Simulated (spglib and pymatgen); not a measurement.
Simulated powder pattern, Cu Kα1, λ = 1.54056 Å (kinematic, ideal powder, no thermal factors, no anomalous dispersion; the 14 strongest lines at most, above 1 %, up to 2θ = 90°):

```
2θ (°)  I/Imax (%)
------  ----------
19.12           48
19.52           29
19.55           16
31.19           44
31.85          100
31.88          100
32.25           49
37.77           19
45.48           44
45.90           27
55.94           13
56.54           19
57.24           33
57.29           22
```

Pick the candidate that matches the pattern.
A. Eu2MgIrO6, P2₁/c (No. 14), a = 5.4859 Å, b = 5.6061 Å, c = 9.5217 Å, α = γ = 90.00°, β = 125.15°
B. Pr2MgIrO6, P2₁/c (No. 14), a = 5.5471 Å, b = 5.7305 Å, c = 9.6490 Å, α = γ = 90.00°, β = 125.02°
C. Ba3PrIr2O9, P6₃/mmc (No. 194), a = b = 6.0278 Å, c = 15.0334 Å, α = β = 90.00°, γ = 120.00°
D. Gd2MgIrO6, P2₁/c (No. 14), a = 5.4198 Å, b = 5.7425 Å, c = 9.4627 Å, α = γ = 90.00°, β = 124.77°

B, Pr2MgIrO6, P2₁/c (No. 14), a = 5.5471 Å, b = 5.7305 Å, c = 9.6490 Å, α = γ = 90.00°, β = 125.02°

Other candidates: Eu2MgIrO6, DFT-relaxed, Materials Project mp-1188494; Ba3PrIr2O9, DFT-relaxed, Materials Project mp-1214562; Gd2MgIrO6, DFT-relaxed, Materials Project mp-1188236.

Structure: Materials Project mp-1188397, relaxed with DFT. (spglib and pymatgen; tolerance 0.01 Å.)
